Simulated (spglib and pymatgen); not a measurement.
# DyCdCu in P-62m

Space group P-62m (No. 189); a = b = 7.4036 Å, c = 3.8806 Å, α = β = 90.00°, γ = 120.00°

| atom | site | symmetry | x | y | z |
|---|---|---|---|---|---|
| Dy | 3g | m2m | 0.5876 | 0.5876 | 0.5000 |
| Cd | 3f | m2m | 0.2501 | 0.2501 | 0.0000 |
| Cu | 2c | -6.. | 0.3333 | 0.6667 | 0.0000 |
| Cu | 1b | -62m | 0.0000 | 0.0000 | 0.5000 |

All Dy atoms are moved by 0.15 Å along [111], the rest is kept.

### Question
Which space group has the crystal after this change?

### Answer
Monoclinic, point group m (order 2, from 12), Pearson symbol mS18. (No energy is implied.) Sites in one of the equivalent settings:

Space group Cm (No. 8); a = 7.4036 Å, b = 12.8235 Å, c = 3.8806 Å, α = β = γ = 90.00°

```tsv
atom	site	symmetry	x	y	z
Dy	4b	1	0.2241	0.2062	0.5179
Dy	2a	m	0.1056	0.5000	0.5179
Cd	4b	1	0.3750	0.3750	0.0000
Cd	2a	m	0.2501	0.0000	0.0000
Cu	4b	1	0.0000	0.3333	0.0000
Cu	2a	m	0.5000	0.5000	0.5000
```

Coordinates from mp-1078853 of the Materials Project (computed, not measured). Analysis: spglib and pymatgen, 0.01 Å.
